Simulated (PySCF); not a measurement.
Gas-phase reaction: 3 BH₂Cl → BCl₃ + 2 BH₃

Computed with PySCF (xtb for GFN2) and rigid-rotor harmonic-oscillator thermochemistry at 1 bar. † marks an energy on the PBE0/def2-TZVP geometry and frequencies; other levels use their own. All species are closed-shell singlets. BH₂Cl: computed as isolated molecules; such fragments, hydroxides, amides, oligomers or adducts are transient or little studied in the gas.

PBE0/def2-TZVP gives ΔH°(298 K) = 40 kJ.

**Question.** What do PBE/def2-TZVP†, M06-2X/def2-TZVP†, GFN2-xTB give?

**Answer.** PBE/def2-TZVP†: 43 kJ; M06-2X/def2-TZVP†: 39 kJ; GFN2-xTB: 81 kJ. For scale, ΔH°(298 K) is 40 kJ at this level, 34 kJ at ωB97M-V/def2-TZVP†, and runs from 29 to 81 kJ over the 20 levels computed († marks an energy on the PBE0/def2-TZVP geometry).
